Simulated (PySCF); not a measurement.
Gas-phase reaction: 2 LiH + 2 O → Li2(OH)2

Energies from PySCF (xtb for GFN2), thermal terms from the rigid-rotor harmonic-oscillator model, ideal gas at 1 bar. 'Table' is the NASA 1993 thermochemical table (part measured, part estimated). After a fit of one offset per element over all species, the range-separated, M06-2X, PBE0/def2-QZVP and CCSD(T)/def2-TZVPP enthalpies, where run, lie to one side of the table for Li2(OH)2 (-30 kJ/mol): a fault of the table's entry, another state or a shared error of the levels is possible; this was not checked at source. S°(298 K) at PBE0/def2-TZVP differs from the NASA 1993 table for Li2(OH)2 (+6 J/mol/K); whether the harmonic model or the table's entry is off was not settled. † marks an energy on the PBE0/def2-TZVP geometry and frequencies; other levels use their own. 6-31G* has spherical d functions here. Open shells (unrestricted): O (multiplicity 3, electronic degeneracy 9); the rest are closed-shell singlets. GFN2 has no spin-polarisation term. Spin-orbit splitting is ignored; it lowers the true energy and changes the entropy of O. B3LYP is the form with VWN-RPA correlation. The harmonic model lacks anharmonicity and excited electronic states, which grow with temperature; levels with a mode under 35 cm⁻¹ are left out. The table's entry may be an old estimate for LiH, Li2(OH)2 (not checked at source). Warning, point group unlike the PBE0 one: Li2(OH)2 (B3LYP/6-31G*).

```csv
level,"ΔH°(298 K), kJ",minus table,"ΔG°(1200 K), kJ"
table,-1490.9,-,-1003.9
B3LYP/6-31G*,-1434.9,56.0,-991.3
GFN2-xTB,-1791.4,-300.5,-1332.0
HF/6-31G*,-981.5,509.4,-514.8
HF/def2-TZVP†,-1014.0,476.9,-544.2
PBE0/def2-QZVP†,-1476.2,14.7,-1006.5
ωB97M-V/def2-TZVP†,-1473.3,17.6,-1003.5
```
